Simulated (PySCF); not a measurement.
Gas-phase reaction: 3 SiH4 + 2 C3H6 (cyclic) → 3 (CH3)2SiH2

Method: PySCF energies plus ideal-gas RRHO corrections (1 bar). † marks an energy on the PBE0/def2-TZVP geometry and frequencies; other levels use their own. MP2 and CCSD(T) freeze the core. 6-31G* has spherical d functions here. All species are closed-shell singlets. MP2 isn't extrapolated to the basis-set limit. CCSD(T) isn't extrapolated to the basis-set limit.

HF/6-31G* gives ΔH°(298 K) = -400 kJ.

Task: What do MP2/def2-TZVPP†, PBE/def2-SVP, CCSD(T)/def2-SVP† give?

Result: MP2/def2-TZVPP†: -461 kJ; PBE/def2-SVP: -410 kJ; CCSD(T)/def2-SVP†: -389 kJ. For scale, ΔH°(298 K) is -400 kJ at this level, -461 kJ at ωB97M-V/def2-TZVP†, and runs from -476 to -59 kJ over the 20 levels computed († marks an energy on the PBE0/def2-TZVP geometry).
